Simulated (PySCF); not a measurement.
disilene (H4Si2), SMILES [SiH2]=[SiH2].

Geometry optimised at B3LYP-D3(BJ)/def2-TZVP.

Two levels are set side by side: TDA-PBE/def2-TZVPD (PySCF) and ADC(2)/aug-cc-pVDZ (PySCF). Vertical, same geometry; the bases differ. Differences are taken from unrounded values.

```
quantity                        ADC(2)  TDA-PBE  TDA-PBE minus ADC(2)
------------------------------  ------  -------  --------------------
lowest singlet excitation (eV)    4.08     4.35                  0.27
```

Rough cost on one machine, each run with all the roots and properties that it gave: ADC(2) against TDA-PBE about 7 times.
